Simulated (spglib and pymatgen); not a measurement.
Space group Pnma (No. 62); a = 5.4723 Å, b = 7.5488 Å, c = 5.3334 Å, α = β = γ = 90.00°

| atom | site | symmetry | x | y | z |
|---|---|---|---|---|---|
| Ca | 4c | .m. | 0.0450 | 0.2500 | 0.0079 |
| Cr | 4b | -1 | 0.0000 | 0.0000 | 0.5000 |
| O | 4c | .m. | 0.0214 | 0.7500 | 0.4229 |
| O | 8d | 1 | 0.2971 | 0.0399 | 0.2877 |

### Question
Decompose the zone-centre vibrations into irreducible representations and say which are IR or Raman active.

### Answer
Point group mmm, 20 atoms in the primitive cell, 60 modes. Γ = 7Ag + 5B1g + 7B2g + 5B3g + 8Au + 10B1u + 8B2u + 10B3u. Acoustic: B1u + B2u + B3u. IR active: 9B1u + 7B2u + 9B3u. Raman active: 7Ag + 5B1g + 7B2g + 5B3g. Silent: 8Au. (Labels as in phonopy's character tables, standard setting.)

Coordinates from mp-20772 of the Materials Project (computed, not measured). By spglib and pymatgen, symprec 0.01 Å.
